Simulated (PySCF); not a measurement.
Gas-phase reaction: B3N3Cl3H3 + 3 Cl2 + 3 H2 → 3 BCl3 + 3 NH3

Energies from PySCF, thermal terms from the rigid-rotor harmonic-oscillator model, ideal gas at 1 bar. † marks an energy on the PBE0/def2-TZVP geometry and frequencies; other levels use their own. MP2 freezes the core. All species are closed-shell singlets. MP2 isn't extrapolated to the basis-set limit.

```json
[
 {"level": "MP2/def2-SVP†", "ΔH°(298 K), kJ": "…"},
 {"level": "PBE0/def2-SVP†", "ΔH°(298 K), kJ": "-406"},
 {"level": "PBE0/def2-TZVP", "ΔH°(298 K), kJ": "…"},
 {"level": "LDA/def2-TZVP†", "ΔH°(298 K), kJ": "-324"},
 {"level": "ωB97M-V/def2-TZVP†", "ΔH°(298 K), kJ": "-341"}
]
```

Question: What belongs in the gaps?

Answer: 
- MP2/def2-SVP†, ΔH°(298 K), kJ: -456
- PBE0/def2-TZVP, ΔH°(298 K), kJ: -361
